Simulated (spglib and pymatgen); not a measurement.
```cif
data_Cu2Sn2Tm2
_chemical_formula_sum 'Tm2 Cu2 Sn2'
_space_group_name_H-M_alt 'P63/mmc'
_space_group_IT_number 194
_space_group_name_Hall '-P 6c 2c'
_cell_length_a 4.45744
_cell_length_b 4.45744
_cell_length_c 7.27862
_cell_angle_alpha 90.000
_cell_angle_beta 90.000
_cell_angle_gamma 120.000
loop_
_atom_site_label
_atom_site_type_symbol
_atom_site_symmetry_multiplicity
_atom_site_Wyckoff_symbol
_atom_site_fract_x
_atom_site_fract_y
_atom_site_fract_z
_atom_site_occupancy
Tm1 Tm 2 a 0.00000 0.00000 0.00000 1
Cu1 Cu 2 c 0.33333 0.66667 0.25000 1
Sn1 Sn 2 d 0.66667 0.33333 0.25000 1
```

Q: Compute the powder pattern for Co Kα radiation (λ = 1.79026 Å).

A: Simulated powder pattern, Co Kα, λ = 1.79026 Å (kinematic, ideal powder, no thermal factors, no anomalous dispersion; the 30 strongest lines at most, above 1 %, up to 2θ = 90°):

```json
[
 {"2θ (°)": "26.82", "d (Å)": "3.860", "I/Imax (%)": "11", "hkl": "(1 0 -1 0)"},
 {"2θ (°)": "30.43", "d (Å)": "3.410", "I/Imax (%)": "5.2", "hkl": "(1 0 -1 1)"},
 {"2θ (°)": "39.51", "d (Å)": "2.648", "I/Imax (%)": "100", "hkl": "(1 0 -1 2)"},
 {"2θ (°)": "47.36", "d (Å)": "2.229", "I/Imax (%)": "56", "hkl": "(1 1 -2 0)"},
 {"2θ (°)": "51.67", "d (Å)": "2.054", "I/Imax (%)": "1.2", "hkl": "(1 0 -1 3)"},
 {"2θ (°)": "55.26", "d (Å)": "1.930", "I/Imax (%)": "1.8", "hkl": "(2 0 -2 0)"},
 {"2θ (°)": "58.93", "d (Å)": "1.820", "I/Imax (%)": "9.8", "hkl": "(0004)"},
 {"2θ (°)": "63.33", "d (Å)": "1.705", "I/Imax (%)": "26", "hkl": "(2 0 -2 2)"},
 {"2θ (°)": "65.89", "d (Å)": "1.646", "I/Imax (%)": "2.2", "hkl": "(1 0 -1 4)"},
 {"2θ (°)": "75.69", "d (Å)": "1.459", "I/Imax (%)": "1.5", "hkl": "(2 1 -3 0)"},
 {"2θ (°)": "78.85", "d (Å)": "1.410", "I/Imax (%)": "26", "hkl": "(1 1 -2 4)"},
 {"2θ (°)": "82.75", "d (Å)": "1.354", "I/Imax (%)": "25", "hkl": "(2 1 -3 2)"},
 {"2θ (°)": "85.07", "d (Å)": "1.324", "I/Imax (%)": "1.2", "hkl": "(2 0 -2 4)"},
 {"2θ (°)": "88.16", "d (Å)": "1.287", "I/Imax (%)": "10", "hkl": "(3 0 -3 0)"}
]
```

The structure is the DFT-relaxed one (GGA, GGA+U or r2SCAN) of Materials Project entry mp-1077167. (spglib and pymatgen; tolerance 0.01 Å.)
